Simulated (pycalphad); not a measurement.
An equivalent pycalphad script:

```python
from pycalphad import Database, equilibrium, calculate, variables as v
import numpy as np
db = Database('COST507.tdb')
comps = ['AL', 'ZN', 'SN', 'VA']
phases = ['BCT_A5', 'FCC_A1', 'HCP_ZN', 'LIQUID']
eq = equilibrium(db, comps, phases, {v.X('ZN'): 0.0022, v.X('SN'): 0.0205, v.T: np.arange(1100, 349, -40), v.P: 101325, v.N: 1}, output=['HM', 'SM'])
```

Computed with pycalphad from the COST 507 light-alloy database (1999), at 1 atm. The database dates from 1999; later assessments differ in places, in temperatures and in the compounds included. Phase fractions are per mole of atoms.

Results at three of the temperatures:

```
T = 1100.00 K, P = 101325 Pa, N = 1 mol of atoms
G = -51647 J/mol, H = 34497 J/mol, S = 78.31 J/(mol K)  (SER reference)
chemical potentials (J/mol): Al -50390, Zn -117344, Sn -104531
phase             fraction      x(Al)      x(Zn)      x(Sn)
LIQUID              1.0000     0.9773     0.0022     0.0205
```

```
T = 1060.00 K, P = 101325 Pa, N = 1 mol of atoms
G = -48538 J/mol, H = 33230 J/mol, S = 77.14 J/(mol K)  (SER reference)
chemical potentials (J/mol): Al -47339, Zn -111621, Sn -98908
phase             fraction      x(Al)      x(Zn)      x(Sn)
LIQUID              1.0000     0.9773     0.0022     0.0205
```

```
T = 980.00 K, P = 101325 Pa, N = 1 mol of atoms
G = -42465 J/mol, H = 30695 J/mol, S = 74.65 J/(mol K)  (SER reference)
chemical potentials (J/mol): Al -41384, Zn -100318, Sn -87794
phase             fraction      x(Al)      x(Zn)      x(Sn)
LIQUID              1.0000     0.9773     0.0022     0.0205
```

Changes of the phase set, refined by bisection:

```json
[
 {"T (°C)": "647.1", "phases above": "liquid", "phases below": "fcc + liquid"},
 {"T (°C)": "227.7", "phases above": "fcc + liquid", "phases below": "bct (Sn) + fcc + liquid"},
 {"T (°C)": "227.6", "phases above": "bct (Sn) + fcc + liquid", "phases below": "bct (Sn) + fcc"}
]
```
